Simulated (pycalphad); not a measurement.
Source of the numbers: pycalphad with the COST 507 light-alloy database (1999); pressure 1 atm. The database dates from 1999; later assessments differ in places, in temperatures and in the compounds included. Diffusion is slow at the low end, where real alloys seldom reach equilibrium.

Molar enthalpy of Zn-4.74Cu (at.%) in equilibrium (SER reference):

| T (K) | H (kJ/mol) | phases |
|---|---|---|
| 850 | 21.54 | LIQUID |
| 810 | 20.29 | LIQUID |
| 790 | 19.67 | LIQUID |
| 770 | 18.84 | LIQUID + HCP_A3 |
| 730 | 16.55 | LIQUID + HCP_A3 |
| 690 | 9.60 | HCP_ZN + HCP_A3 |
| 670 | 8.99 | HCP_ZN + HCP_A3 |
| 650 | 8.39 | HCP_ZN + HCP_A3 |
| 610 | 7.21 | HCP_ZN + HCP_A3 |
| 570 | 6.04 | HCP_ZN + HCP_A3 |
| 530 | 4.90 | HCP_ZN + HCP_A3 |
| 490 | 3.78 | HCP_ZN + HCP_A3 |
| 450 | 2.67 | HCP_ZN + HCP_A3 |
| 410 | 1.59 | HCP_ZN + HCP_A3 |
| 370 | 0.52 | HCP_ZN + HCP_A3 |
| 330 | -0.52 | HCP_ZN + HCP_A3 |

Cooling from 790 K to 690 K, across the freezing range, releases 10.1 kJ/mol, or 154 J/g. The slope is 31 J/(mol K) in the liquid and 30 J/(mol K) just below the solidus, where it includes any heat of precipitation. Liquidus 776 K, solidus 694 K. Changes were sought between steps of 20 K, so a narrower field can be missed.

HCP_A3 is hcp; HCP_ZN is hcp (Zn). In Cu-Zn the hcp model also describes the ε phase near CuZn₄.
